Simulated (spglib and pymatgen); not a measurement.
## ZrCoGe: one structure

Consider the following.

```
CELL_PARAMETERS angstrom
      6.52833     0.00000     0.00000
      0.00000     4.03207     0.00000
      0.00000     0.00000     7.09874
ATOMIC_POSITIONS crystal
  Zr 0.99809 0.25000 0.20428
  Zr 0.00191 0.75000 0.79572
  Zr 0.50191 0.75000 0.70428
  Zr 0.49809 0.25000 0.29572
  Co 0.15252 0.25000 0.56539
  Co 0.84748 0.75000 0.43461
  Co 0.34748 0.75000 0.06539
  Co 0.65252 0.25000 0.93461
  Ge 0.77857 0.25000 0.60351
  Ge 0.22143 0.75000 0.39649
  Ge 0.72143 0.75000 0.10351
  Ge 0.27857 0.25000 0.89649
```

Question: What is the symmetry of this crystal? Give space group, standard cell and sites.

Answer: Orthorhombic, point group mmm, Pearson symbol oP12; the primitive cell holds 12 atoms. Sites, in one of the equivalent choices of origin:

Space group Pnma (No. 62); a = 6.528 Å, b = 4.032 Å, c = 7.099 Å, α = 90.00°, β = 90.00°, γ = 90.00°

| atom | site | symmetry | x | y | z |
|---|---|---|---|---|---|
| Zr | 4c | .m. | 0.4981 | 0.2500 | 0.2957 |
| Co | 4c | .m. | 0.1525 | 0.2500 | 0.5654 |
| Ge | 4c | .m. | 0.2214 | 0.7500 | 0.3965 |

The structure is the DFT-relaxed one (GGA, GGA+U or r2SCAN) of Materials Project entry mp-1103148. By spglib and pymatgen, symprec 0.01 Å.
